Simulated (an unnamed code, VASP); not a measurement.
**Pb2C: VASP beside the unnamed code**

One calculation is typed for both programs; each brings its own data sets. How far apart do they land? The cell is generated by rule, not measured, and may not be a known phase. The cell is taken from a series of runs on this material, whose earlier steps may have relaxed, scaled, displaced or heated it; both programs get it as it stands.

Method: plane waves, with VASP 6.6.1 beside it; PBEsol, in the unnamed code.

The structure was built from a prototype and need not be the compound's stable phase.

## (1) Starting point

Symmetry: P4_2/nmc, No. 137, tetragonal system. The conventional cell has a = 3.661 Å, b = 3.661 Å, c = 10.519 Å, α = 90.00°, β = 90.00°, γ = 90.00°. Nearest to C lie 4 Pb at 2.29 Å. Nearest to Pb lie 2 C at 2.29 Å. Farther neighbours are not listed.

## (2) the unnamed code: zone-centre phonons, PBEsol

The unnamed code runs on its PAW soft_1 files.

Second derivatives magnify differences that forces hide, and they need a tight electronic threshold.

Input file input.yaml:

```yaml
crystal:
  lattice:
    - [3.6611191444, 0.0, 0.0]
    - [0.0, 3.6611191444, 0.0]
    - [0.0, 0.0, 10.5185825886]
  atoms:
    - { symbol: C, position: [0.0, 0.0, 0.0] }
    - { symbol: C, position: [0.5, 0.5, 0.5] }
    - { symbol: Pb, position: [0.0, 0.5, 0.6310960206] }
    - { symbol: Pb, position: [0.5, 0.0, 0.3689039794] }
    - { symbol: Pb, position: [0.0, 0.5, 0.1310960206] }
    - { symbol: Pb, position: [0.5, 0.0, 0.8689039794] }
kpoints:
  mp_grid: { grid: [10, 10, 4] }
hamiltonian:
  xc: pbesol
  pseudopotentials: { kind: paw, paw: { folder: soft_1 }, xc_functional: pbe }
scf:
  occupations: { method: methfessel_paxton, width: 0.2 }
output:
  eigenvalues: true
phonons:
  method: dfpt
```

Launch:

```console
$ dft run input.yaml --threads 4 --pin off --max-ram 10240MiB --backend cpu --events-out ev --progress --plain --runs-dir out
```

Numbers of over 12 decimals in the logs are rounded to 6 here.

The log of the run:

```text
zone centre: on kpoints.mp_grid the ground state, and the responses unless they are solved on pairs of k-points, stand on 108 of the mesh's 400 k-points, reduced under 4 symmetry operations, with k and −k counted as one. Each operation leaves every solved displacement unchanged or reverses it
Engine: dft, aarch64-unknown-linux-gnu
Pseudopotentials: kind: paw
Pseudopotential: C, paw, valence charge 4, recommended cutoff 420 eV (normal), soft_1/C.paw
Pseudopotential: Pb, paw, valence charge 14, recommended cutoff 420 eV (normal), soft_1/Pb.paw
Functional definition: PBEsol
  exchange = pbesol_x
  correlation = pbesol_c
Crystal: 6 atoms, lattice volume = 140.989 Å³
Basis set: ecut = 420 eV, 2763 PW (Γ), exchange–correlation on 60×60×144 points (8 copies of the dense FFT grid, shifted against one another)
Bands: 39, of which v1, the nominal top of the filled ones, is band 32 counted from 1 (31 counted from 0)
Symmetry: 16 space group operations
k-points: 108 of 400 (irreducible under 4 space group operations, time reversal used)
Non-local potential: C, projectors of the file, l = 0: 2, l = 1: 2, l = 2: 1
Non-local potential: Pb, projectors of the file, l = 0: 2, l = 1: 2, l = 2: 2, l = 3: 1
PAW form: soft (Blöchl's): semilocal exchange-correlation on the pseudo side does not see the compensation charge
PAW frozen core: C, regenerated for the run's functional, and the local potential with it (the file was generated under x = pbe(κ = 0.804, μ = 0.219515), c = pbe(β = 0.066725))
PAW frozen core: Pb, regenerated for the run's functional, and the local potential with it (the file was generated under x = pbe(κ = 0.804, μ = 0.219515), c = pbe(β = 0.066725))
PAW one-centre angular grid: C, 110 points (default); XC on 64 Gauss nodes
PAW one-centre angular grid: Pb, 590 points (default); XC on 64 Gauss nodes
Initial density: superposition of atomic densities (chi_scale 0.1, normalization cell, long waves kept (reshape's long-wave potential 0.01 eV rms))
Initial wavefunctions: pseudopotential atomic-orbital guess
Functional: x = pbesol(κ = 0.804, μ = 0.123457), c = pbesol(β = 0.046)
SCF iter   1: F=—  HF=-47518.678964 eV  |F-HF|=—  |Δ(HF+E_count)|=         —  Δρ=7.56e-2  dr2=1.67e1  ethr=3.10e-3  ⟨swp⟩=7.8  Hψ=19106  notcnv=0
preconditioner: auto → Kerker (q_TF=auto, 2.392 Å⁻¹)  [metal: Δε(μ)=0.008 eV  Ē_g=14.846 eV  σ=0.200 eV  W_gap=0.03  n_scr=28 (ndim 8)  ℏωp=25.0 eV  f_vac=0.000  D(μ)=1.82/eV (n_scr^D=4)]
SCF iter   2: F=—  HF=-47516.150964 eV  |F-HF|=—  |Δ(HF+E_count)|=    2.53e0  S|Δr|=    0.00e0  Δρ=3.36e-2  dr2=3.74e0  ethr=3.10e-3  ⟨swp⟩=3.2  Hψ=7142  notcnv=0  defer=143
SCF iter   3: F=—  HF=-47515.426258 eV  |F-HF|=—  |Δ(HF+E_count)|=   7.25e-1  S|Δr|=    0.00e0  Δρ=6.21e-3  dr2=7.24e-2  ethr=3.10e-3  ⟨swp⟩=3.5  Hψ=6281  notcnv=0  defer=145
SCF iter   4: F=—  HF=-47515.411577 eV  |F-HF|=—  |Δ(HF+E_count)|=   1.47e-2  S|Δr|=    0.00e0  Δρ=1.22e-3  dr2=2.96e-3  ethr=1.13e-4  ⟨swp⟩=2.5  Hψ=6847  notcnv=0  defer=125
SCF iter   5: F=—  HF=-47515.411647 eV  |F-HF|=—  |Δ(HF+E_count)|=   7.05e-5  S|Δr|=    0.00e0  Δρ=3.74e-4  dr2=1.52e-4  ethr=4.63e-6  ⟨swp⟩=2.1  Hψ=7156  notcnv=0  defer=125
SCF iter   6: F=—  HF=-47515.411631 eV  |F-HF|=—  |Δ(HF+E_count)|=   1.57e-5  S|Δr|=    0.00e0  Δρ=9.43e-5  dr2=9.37e-6  ethr=2.37e-7  ⟨swp⟩=2.0  Hψ=7559  notcnv=0  defer=125
SCF iter   7: F=—  HF=-47515.411632 eV  |F-HF|=—  |Δ(HF+E_count)|=   2.71e-7  S|Δr|=    0.00e0  Δρ=2.17e-5  dr2=7.69e-7  ethr=1.46e-8  ⟨swp⟩=2.0  Hψ=7091  notcnv=0  defer=125
SCF iter   8: F=—  HF=-47515.411634 eV  |F-HF|=—  |Δ(HF+E_count)|=   2.08e-6  S|Δr|=    0.00e0  Δρ=5.09e-6  dr2=5.26e-8  ethr=1.20e-9  ⟨swp⟩=2.9  Hψ=7743  notcnv=0  defer=125
SCF iter   9: F=—  HF=-47515.411634 eV  |F-HF|=—  |Δ(HF+E_count)|=   5.19e-9  S|Δr|=    0.00e0  Δρ=1.40e-6  dr2=4.20e-9  ethr=8.23e-11  ⟨swp⟩=3.0  Hψ=7823  notcnv=0  defer=125
SCF iter  10: F=—  HF=-47515.411634 eV  |F-HF|=—  |Δ(HF+E_count)|=  9.75e-10  S|Δr|=    0.00e0  Δρ=4.59e-7  dr2=4.56e-10  ethr=6.57e-12  ⟨swp⟩=1.8  Hψ=4855  notcnv=0  defer=125
SCF iter  11: F=—  HF=-47515.411634 eV  |F-HF|=—  |Δ(HF+E_count)|=  1.46e-10  S|Δr|=    0.00e0  Δρ=1.12e-7  dr2=2.13e-11  ethr=1.00e-12  ⟨swp⟩=2.1  Hψ=5310  notcnv=0  defer=125
SCF iter  12: F=-47515.411634 eV  HF=-47515.411634 eV  |F-HF|=2.91e-11  |Δ(HF+E_count)|=  7.28e-12  S|Δr|=    0.00e0  Δρ=2.45e-8  dr2=8.90e-13  ethr=1.00e-12  ⟨swp⟩=13.8  Hψ=23808  notcnv=0
SCF 1 converged in 12 iterations: F = -47515.411634 eV  dr2 = 8.90e-13
  greatest PAW one-centre occupation: 0.979 electrons in one spin orbital (limit 2), on the Pb atom at site 5 (counted from 0), in its partial waves of l = 2
DFPT response loops at Γ: preconditioner auto → Kerker (q_TF=auto, 2.392 Å⁻¹) (partly filled bands, converged f_vac=0.000); β = 1.00, the filter's whole step (`scf.mixing.beta` (0.50) is not read by the response loops under this deck's `scf.mixing.preconditioner`; to damp them name `kerker` or `kerker_dos`, under which they read `scf.mixing.beta`, and type it under 1.00, their step now; both keys bind the ground state too); Broyden in place of MSR1
SCF converged after 12 iterations
Stability not checked: this state was not tested for a lower state beside it, because cold or Methfessel-Paxton smearing, or corrected tetrahedra, fill the levels in a way that the test cannot read (fill_not_monotonic; see scf.lower_state_search)
Free energy (F): -47515.411634 eV
Harris-Foulkes:  -47515.411634 eV  (|F-HF|=2.91e-11)
Internal energy: -47515.411700 eV  (E = F + TS)
E sigma→0 (E₀):  -47515.411650 eV
Entropy (-TS):   0.000067 eV (0.011 meV/atom)
Fermi energy:    9.821065 eV
--- Per-component energies (eV) ---
  E_band       = -156.343279
  E_kinetic    = 1339.353567
  E_local      = -4311.386171  (includes V_loc(G=0)·N_el)
  E_nonlocal   = 1282.716316
  E_hartree    = 1652.605758
  E_xc         = -903.625903
  E_vxc        = -660.248718  (∫ρ·V_xc dr)
  E_paw        = -41172.829189  (= ΣΔE_a)
  E_vpaw       = -1111.989754  (= ΣTr[D̂ρ^β])
  E_aug_tail   = -0.000017  (compensation charges beyond the density's cutoff)
  E_ewald      = -5402.536943
  E_core_change = 0.290882  (= ΣΔE_core)
  E_smearing   = 0.000067  (= −TS)
  E_closure    = -0.000000  (closes the sum)
  Σ components = -47515.411634   (vs F -47515.411634, Δ=0.00e0)
--- Band table (eV; the first three rows and the last of 108) ---
  k-point 0: bands = [... 28 lower, 8.5881, 8.5881, 9.2170, 11.1740, 11.6010, 12.9879, 13.1053, 13.1102, ... 3 higher]
  k-point 1: bands = [... 28 lower, 8.5358, 8.5358, 9.6256, 10.8661, 11.8327, 12.5625, 13.2786, 13.2786, ... 3 higher]
  k-point 2: bands = [... 28 lower, 8.4596, 8.4596, 10.3006, 10.3006, 12.1766, 12.1766, 13.5471, 13.5471, ... 3 higher]
  k-point 107: bands = [... 28 lower, 8.2833, 8.2833, 8.5405, 8.5405, 8.5405, 8.5405, 9.4489, 9.4489, ... 3 higher]
--- Phonons (Γ-DFPT): 5 representative perturbations + reference, on 108 of 400 k-points (Σ response iterations 16) ---
  k mesh reduced under 4 symmetry operations, with k and −k counted as one. Each operation leaves every solved displacement unchanged or reverses it
  ASR residual: 1.569e-5 → 0.000e0 eV/Å²; symmetrization residual: 4.367e-6 eV/Å²
  ASR residual per site (eV/Å²): 1.21e-5 1.21e-5 1.57e-5 1.57e-5 1.57e-5 1.57e-5
  Γ frequencies (cm⁻¹): 0.00 0.00 0.00 27.74 27.74 31.66 31.66 50.22 54.79 54.79 112.48 118.74 420.33 420.33 424.14 424.14 440.08 481.88
  non-analytic LO–TO correction: not included (Born effective charges unavailable; polar crystals: no LO–TO splitting at Γ)
```

It took 1.8 min on 4 threads of Arm Neoverse V2, shared host; peak memory 2.1 GiB.

## (3) VASP: zone-centre phonons, PBEsol

The same cell, functional, mesh and smearing now go to VASP, with its own data sets.

Lines of VASP's logs that name or quote its potential files are left out.

Input file INCAR:

```
SYSTEM = Pb2C
PREC = Accurate
ENCUT = 600
EDIFF = 1E-08
NELM = 120
ISMEAR = 1
SIGMA = 0.2
LREAL = .FALSE.
ALGO = Normal
GGA = PS
NBANDS = 39
LORBIT = 11
LWAVE = .FALSE.
LCHARG = .FALSE.
ISIF = 2
IBRION = 8
LASPH = .TRUE.
GGA_COMPAT = .FALSE.
KPAR = 2
```

Input file POSCAR:

```
Pb2C
1.0
    3.6611191444      0.0000000000      0.0000000000
    0.0000000000      3.6611191444      0.0000000000
    0.0000000000      0.0000000000     10.5185825886
C Pb
2 4
Direct
    0.0000000000      0.0000000000      0.0000000000
    0.5000000000      0.5000000000      0.5000000000
    0.0000000000      0.5000000000      0.6310960206
    0.5000000000      0.0000000000      0.3689039794
    0.0000000000      0.5000000000      0.1310960206
    0.5000000000      0.0000000000      0.8689039794
```

Input file KPOINTS:

```
Automatic mesh
0
Gamma
10 10 4
0 0 0
```

Potentials, in the order of the species: C and Pb_d (PBE family, release 64).

Launch:

```console
$ mpirun -np 2 vasp_std
```

The log of the run:

```text
[banner, memory and clock lines left out]
running    2 mpi-ranks, on    1 nodes
 distrk:  each k-point on    1 cores,    2 groups
 distr:  one band on    1 cores,    1 groups

 POSCAR found type information on POSCAR C Pb
 POSCAR found :  2 types and       6 ions
|                                                                             |
|               ----> ADVICE to this user running VASP <----                  |
|                                                                             |
|     You enforced a specific xc type in the INCAR file but a different       |
|     [... a line on the potential file left out ...]
|     I HOPE YOU KNOW WHAT YOU ARE DOING!                                     |
|                                                                             |

 LDA part: xc-table for (Slater+PW92), standard interpolation
 POSCAR, INCAR and KPOINTS ok, starting setup
 FFT: planning ... GRIDC
 FFT: planning ... GRID_SOFT
 FFT: planning ... GRID
 WAVECAR not read
 entering main loop
       N       E                     dE             d eps       ncg     rms          rms(c)
DAV:   1     0.803396427349E+03    0.80340E+03   -0.33499E+04  4914   0.216E+03
DAV:   2     0.645653098516E+02   -0.73883E+03   -0.72191E+03  4935   0.550E+02
DAV:   3    -0.266760524300E+02   -0.91241E+02   -0.87800E+02  6192   0.226E+02
DAV:   4    -0.327559112223E+02   -0.60799E+01   -0.59919E+01  6321   0.563E+01
DAV:   5    -0.329192636717E+02   -0.16335E+00   -0.16330E+00  6332   0.937E+00    0.102E+01
DAV:   6    -0.287878267449E+02    0.41314E+01   -0.22256E+01  7932   0.280E+01    0.368E+00
DAV:   7    -0.287241941612E+02    0.63633E-01   -0.40442E+00  5317   0.911E+00    0.254E+00
DAV:   8    -0.286854261162E+02    0.38768E-01   -0.69186E-01  7391   0.325E+00    0.110E+00
DAV:   9    -0.286717802724E+02    0.13646E-01   -0.64898E-02  6901   0.181E+00    0.216E-01
DAV:  10    -0.286707406006E+02    0.10397E-02   -0.97508E-03  6450   0.887E-01    0.129E-01
DAV:  11    -0.286709745449E+02   -0.23394E-03   -0.23198E-03  6388   0.224E-01    0.166E-01
DAV:  12    -0.286716922723E+02   -0.71773E-03   -0.98566E-04  7631   0.132E-01    0.317E-01
DAV:  13    -0.286709183000E+02    0.77397E-03   -0.58702E-03  7165   0.338E-01    0.151E-01
DAV:  14    -0.286708343025E+02    0.83997E-04   -0.39861E-04  6084   0.127E-01    0.719E-02
DAV:  15    -0.286708236149E+02    0.10688E-04   -0.26748E-05  6602   0.265E-02    0.599E-02
DAV:  16    -0.286708165125E+02    0.71024E-05   -0.29012E-06  7085   0.101E-02    0.452E-02
DAV:  17    -0.286707972256E+02    0.19287E-04   -0.58807E-05  7384   0.349E-02    0.542E-03
DAV:  18    -0.286707978400E+02   -0.61433E-06   -0.31744E-06  6200   0.127E-02    0.199E-03
DAV:  19    -0.286707977050E+02    0.13493E-06   -0.31848E-07  5495   0.325E-03    0.961E-04
DAV:  20    -0.286707977210E+02   -0.16013E-07   -0.10956E-07  4715   0.170E-03    0.114E-03
DAV:  21    -0.286707977771E+02   -0.56068E-07   -0.39219E-08  5056   0.995E-04    0.987E-05
DAV:  22    -0.286707977763E+02    0.85583E-09   -0.25215E-09  3136   0.465E-04
   1 F= -.28670798E+02 E0= -.28670862E+02  d E =0.193188E-03
 Linear response reoptimize wavefunctions to high precision
DAV:   1    -0.286707977749E+02    0.13624E-08   -0.72900E-10  3136   0.239E-04
DAV:   2    -0.286707977749E+02   -0.30923E-10   -0.16295E-10  3038   0.123E-04
 Linear response DOF=           5
 Linear response progress:
  Degree of freedom:   1/  5
       N       E                     dE             d eps       ncg     rms          rms(c)
RMM:   1    -0.123447369175E+00   -0.12345E+00   -0.66747E-03 16975   0.157E+00
RMM:   2    -0.113787881058E+00    0.96595E-02   -0.80936E-03 14728   0.603E-01    0.802E-02
RMM:   3    -0.114453626653E+00   -0.66575E-03   -0.21338E-03 17773   0.253E-01    0.407E-02
RMM:   4    -0.114949345236E+00   -0.49572E-03   -0.35029E-04 17063   0.884E-02    0.109E-02
RMM:   5    -0.114955003921E+00   -0.56587E-05   -0.45156E-05 18267   0.367E-02    0.711E-03
RMM:   6    -0.114924424760E+00    0.30579E-04   -0.78401E-06 17603   0.149E-02    0.104E-03
RMM:   7    -0.114928868602E+00   -0.44438E-05   -0.15902E-06 18588   0.598E-03    0.652E-04
RMM:   8    -0.114930414567E+00   -0.15460E-05   -0.18302E-07 18611   0.195E-03    0.404E-04
RMM:   9    -0.114929916905E+00    0.49766E-06   -0.52400E-09 18002   0.988E-04    0.720E-05
RMM:  10    -0.114929963042E+00   -0.46137E-07   -0.87059E-08 17829   0.386E-04    0.383E-05
RMM:  11    -0.114930162493E+00   -0.19945E-06   -0.21652E-08 18440   0.154E-04    0.780E-06
RMM:  12    -0.114930177204E+00   -0.14710E-07    0.11443E-09 18917   0.613E-05    0.440E-06
RMM:  13    -0.114930161842E+00    0.15361E-07    0.57828E-09 18961   0.285E-05    0.147E-06
RMM:  14    -0.114930167945E+00   -0.61028E-08    0.17491E-09 18566   0.159E-05    0.464E-07
 first order change of Fermi-energy  -0.30078E-03
 force on displaced ion       1 direction 1 :  -7.455   0.000   0.003
 Linear response progress:
  Degree of freedom:   2/  5
       N       E                     dE             d eps       ncg     rms          rms(c)
RMM:   1    -0.131064340650E+00   -0.13106E+00   -0.10508E-04 15590   0.169E+00
RMM:   2    -0.120813824101E+00    0.10251E-01   -0.73855E-03 12030   0.714E-01    0.853E-02
RMM:   3    -0.121345041519E+00   -0.53122E-03   -0.22781E-03 14012   0.278E-01    0.429E-02
RMM:   4    -0.121689287544E+00   -0.34425E-03   -0.40380E-04 13027   0.102E-01    0.139E-02
RMM:   5    -0.121759260143E+00   -0.69973E-04   -0.72032E-05 14946   0.496E-02    0.590E-03
RMM:   6    -0.121725229311E+00    0.34031E-04   -0.76306E-06 13165   0.162E-02    0.161E-03
RMM:   7    -0.121735614867E+00   -0.10386E-04   -0.16531E-06 14502   0.789E-03    0.664E-04
RMM:   8    -0.121730508812E+00    0.51061E-05    0.41244E-08 13937   0.292E-03    0.240E-04
RMM:   9    -0.121730860401E+00   -0.35159E-06   -0.12938E-08 15443   0.130E-03    0.108E-04
RMM:  10    -0.121730965040E+00   -0.10464E-06   -0.33500E-08 14380   0.457E-04    0.419E-05
RMM:  11    -0.121731061722E+00   -0.96682E-07    0.14968E-08 15040   0.193E-04    0.196E-05
RMM:  12    -0.121731254375E+00   -0.19265E-06    0.10196E-09 13365   0.925E-05    0.693E-06
RMM:  13    -0.121731226016E+00    0.28359E-07   -0.29218E-10 15017   0.476E-05    0.187E-06
RMM:  14    -0.121731232072E+00   -0.60564E-08   -0.97171E-09 15581   0.209E-05    0.808E-07
 first order change of Fermi-energy  -0.68496E-04
 force on displaced ion       1 direction 3 :   0.000   0.000  -9.131
 Linear response progress:
  Degree of freedom:   3/  5
       N       E                     dE             d eps       ncg     rms          rms(c)
RMM:   1    -0.328452966173E+00   -0.32845E+00   -0.14895E-01 15695   0.398E+00
RMM:   2    -0.329669361006E+00   -0.12164E-02   -0.19760E-02 16206   0.914E-01    0.569E-02
RMM:   3    -0.329624705607E+00    0.44655E-04   -0.23649E-03 17582   0.303E-01    0.324E-02
RMM:   4    -0.329223007336E+00    0.40170E-03   -0.35771E-04 17613   0.118E-01    0.629E-03
RMM:   5    -0.329266764280E+00   -0.43757E-04   -0.86065E-05 18196   0.434E-02    0.386E-03
RMM:   6    -0.329291082969E+00   -0.24319E-04    0.85174E-07 17664   0.159E-02    0.102E-03
RMM:   7    -0.329291241795E+00   -0.15883E-06   -0.24420E-06 18297   0.627E-03    0.637E-04
RMM:   8    -0.329289047851E+00    0.21939E-05   -0.30460E-06 17939   0.256E-03    0.215E-04
RMM:   9    -0.329288733498E+00    0.31435E-06   -0.41866E-07 18354   0.116E-03    0.587E-05
RMM:  10    -0.329289353239E+00   -0.61974E-06   -0.21784E-06 18319   0.497E-04    0.282E-05
RMM:  11    -0.329289041496E+00    0.31174E-06   -0.48442E-07 18631   0.242E-04    0.894E-06
RMM:  12    -0.329289028015E+00    0.13481E-07   -0.29767E-07 18714   0.122E-04    0.479E-06
RMM:  13    -0.329288996793E+00    0.31222E-07   -0.42745E-08 18902   0.704E-05    0.145E-06
RMM:  14    -0.329289014766E+00   -0.17973E-07   -0.13161E-07 18862   0.452E-05    0.535E-07
RMM:  15    -0.329288999982E+00    0.14784E-07   -0.74313E-09 15771   0.314E-05    0.175E-07
RMM:  16    -0.329289002921E+00   -0.29387E-08   -0.13988E-08 13567   0.246E-05    0.118E-07
 first order change of Fermi-energy   0.12474E-03
 force on displaced ion       3 direction 1 :  -7.607   0.000   0.006
 Linear response progress:
  Degree of freedom:   4/  5
       N       E                     dE             d eps       ncg     rms          rms(c)
RMM:   1    -0.324746413904E+00   -0.32475E+00   -0.10567E-01 15037   0.421E+00
RMM:   2    -0.327746123251E+00   -0.29997E-02   -0.16890E-02 15925   0.885E-01    0.334E-02
RMM:   3    -0.328223756289E+00   -0.47763E-03   -0.24283E-03 17583   0.292E-01    0.177E-02
RMM:   4    -0.328209294078E+00    0.14462E-04   -0.23055E-04 17246   0.979E-02    0.871E-03
RMM:   5    -0.328233928578E+00   -0.24635E-04   -0.54575E-05 17853   0.385E-02    0.279E-03
RMM:   6    -0.328229250253E+00    0.46783E-05   -0.11658E-05 17875   0.139E-02    0.110E-03
RMM:   7    -0.328229665767E+00   -0.41551E-06   -0.51193E-06 17173   0.499E-03    0.325E-04
RMM:   8    -0.328229561164E+00    0.10460E-06   -0.19096E-07 18006   0.206E-03    0.132E-04
RMM:   9    -0.328230066199E+00   -0.50503E-06    0.17735E-07 17734   0.861E-04    0.453E-05
RMM:  10    -0.328229980170E+00    0.86029E-07    0.12200E-07 18035   0.393E-04    0.137E-05
RMM:  11    -0.328229868020E+00    0.11215E-06   -0.77616E-08 18322   0.191E-04    0.669E-06
RMM:  12    -0.328229784412E+00    0.83608E-07   -0.61135E-08 18435   0.996E-05    0.224E-06
RMM:  13    -0.328229739867E+00    0.44545E-07    0.69543E-09 18472   0.584E-05    0.119E-06
RMM:  14    -0.328229717885E+00    0.21982E-07   -0.12472E-08 17325   0.370E-05    0.504E-07
RMM:  15    -0.328229697708E+00    0.20176E-07   -0.11143E-08 15703   0.259E-05    0.284E-07
RMM:  16    -0.328229705067E+00   -0.73584E-08   -0.12754E-08 12805   0.201E-05    0.268E-07
 first order change of Fermi-energy   0.12061E-03
 force on displaced ion       3 direction 2 :   0.000  -1.172   0.004
 Linear response progress:
  Degree of freedom:   5/  5
       N       E                     dE             d eps       ncg     rms          rms(c)
RMM:   1    -0.361888733734E+00   -0.36189E+00   -0.11286E-01 12613   0.415E+00
RMM:   2    -0.363310291803E+00   -0.14216E-02   -0.23813E-02 13062   0.102E+00    0.612E-02
RMM:   3    -0.363280216088E+00    0.30076E-04   -0.32312E-03 14356   0.364E-01    0.325E-02
RMM:   4    -0.363010282229E+00    0.26993E-03   -0.46125E-04 14715   0.128E-01    0.136E-02
RMM:   5    -0.362962386843E+00    0.47895E-04   -0.91244E-05 14900   0.516E-02    0.586E-03
RMM:   6    -0.362966193590E+00   -0.38067E-05   -0.80273E-06 14739   0.171E-02    0.207E-03
RMM:   7    -0.362974510795E+00   -0.83172E-05   -0.62884E-06 14386   0.734E-03    0.690E-04
RMM:   8    -0.362976803564E+00   -0.22928E-05   -0.23290E-06 14709   0.308E-03    0.382E-04
RMM:   9    -0.362977552805E+00   -0.74924E-06   -0.93087E-08 14358   0.135E-03    0.145E-04
RMM:  10    -0.362977432586E+00    0.12022E-06   -0.72692E-07 14771   0.585E-04    0.581E-05
RMM:  11    -0.362977575689E+00   -0.14310E-06   -0.89818E-08 13493   0.271E-04    0.188E-05
RMM:  12    -0.362977850659E+00   -0.27497E-06   -0.35385E-07 15153   0.143E-04    0.849E-06
RMM:  13    -0.362977805386E+00    0.45273E-07    0.11402E-07 14724   0.737E-05    0.374E-06
RMM:  14    -0.362977854899E+00   -0.49514E-07    0.41234E-08 14681   0.453E-05    0.225E-06
RMM:  15    -0.362977845861E+00    0.90382E-08    0.34875E-08 15708   0.313E-05    0.743E-07
 first order change of Fermi-energy  -0.14999E+00
 force on displaced ion       3 direction 3 :   0.000   0.000  -7.807
 Linear response finished
```

Hardware: 2 MPI ranks of Intel Xeon Platinum 8559C (Emerald Rapids), shared host.

[end of part 1 of 2]

[Lines on the potential files, build, host, timing and source positions are cut from VASP's logs without a mark.]

[Logs are printed without paths, hosts, clocks, repeated set-up lines and the standing remarks that a program may print on its own settings, such as how far it seeks lower states.]

[Hosts, paths, dates, database ids (printed as entryN), source tags and the programs' standing remarks are cut or masked in the printed files.]

[VASP runs that did not converge can be left out without a line of their own.]
